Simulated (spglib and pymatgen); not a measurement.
An unreduced description of a crystal follows.

```xyz
10
Lattice="0.0000 -11.7193 0.0000 -3.3752 -5.8597 0.0000 -1.1360 5.8597 -6.8448" Properties=species:S:1:pos:R:3 pbc="T T T"
P     -0.7491    -7.3596    -1.9427
P     -0.7497    -7.3595    -4.1988
S     -3.1497   -14.9157    -1.3361
S     -1.7243    -9.0560    -4.8053
S     -3.1497   -11.5227    -1.3361
S     -2.1589    -1.4999    -4.7792
S     -1.7243    -5.6631    -4.8053
S     -2.7151    -7.3596    -1.3623
Sn    -0.7494     0.4564    -3.0707
Sn    -0.7494    -3.4562    -3.0707
```

Question: Reduce this cell to its standard setting and name the space group.

Answer: Monoclinic, point group 2/m, Pearson symbol mS20; the primitive cell holds 10 atoms. Sites, in one of the equivalent choices of origin:

Space group C2/m (No. 12); a = 6.7503 Å, b = 11.7193 Å, c = 7.2018 Å, α = γ = 90.00°, β = 108.11°

```tsv
atom	site	symmetry	x	y	z
Sn	4g	2	0.0000	0.3331	0.0000
P	4i	m	0.0547	0.0000	0.1648
S	4i	m	0.2084	0.0000	0.7504
S	8j	1	0.2285	0.1448	0.2534
```

The structure is the DFT-relaxed one (GGA, GGA+U or r2SCAN) of Materials Project entry mp-1080140. Worked out with spglib and pymatgen to 0.01 Å.
